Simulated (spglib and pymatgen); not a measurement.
Data:

```
CELL_PARAMETERS angstrom
      5.77822     0.00000     0.00000
     -2.88911     5.00409     0.00000
      0.00000     0.00000     4.86300
ATOMIC_POSITIONS crystal
  Ag 0.66667 0.33333 0.25000
  Ag 0.33333 0.66667 0.75000
  Au 0.33454 0.16727 0.75000
  Au 0.66546 0.83273 0.25000
  Au 0.16727 0.33454 0.25000
  Au 0.83273 0.66546 0.75000
  Au 0.83273 0.16727 0.75000
  Au 0.16727 0.83273 0.25000
```

Q: Find the space group, the conventional cell and the occupied Wyckoff positions.

A: Hexagonal, point group 6/mmm, Pearson symbol hP8; the primitive cell holds 8 atoms. Sites, in one of the equivalent choices of origin:

Space group P6₃/mmc (No. 194); a = b = 5.778 Å, c = 4.863 Å, α = β = 90.00°, γ = 120.00°

```csv
atom,site,symmetry,x,y,z
Ag,2d,-6m2,0.6667,0.3333,0.2500
Au,6h,mm2,0.1673,0.3345,0.2500
```

Structure: Materials Project mp-985287, relaxed with DFT. By spglib and pymatgen, symprec 0.01 Å.
